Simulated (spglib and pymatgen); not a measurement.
```
CELL_PARAMETERS angstrom
      3.54001     0.00000     0.00000
     -1.77001     3.06574     0.00000
      0.00000     0.00000     5.97251
ATOMIC_POSITIONS crystal
  Co 0.00000 0.00000 0.00000
  Cl 0.66667 0.33333 0.77826
  Cl 0.33333 0.66667 0.22174
```

Q: Compute the reciprocal basis b1, b2, b3 (a_i·b_j = 2π δ_ij).

A: rows in 1/Å:
```
1.7749  1.0247  0.0000
0.0000  2.0495  0.0000
0.0000  0.0000  1.0520
```

Zone volume 3.827 Å⁻³.

Q: How many irreducible k-points remain of a Γ-centred 12×12×6 mesh, with time reversal?

A: 100 of 864.

Coordinates from mp-696114 of the Materials Project (computed, not measured). Analysis: spglib and pymatgen, 0.01 Å.
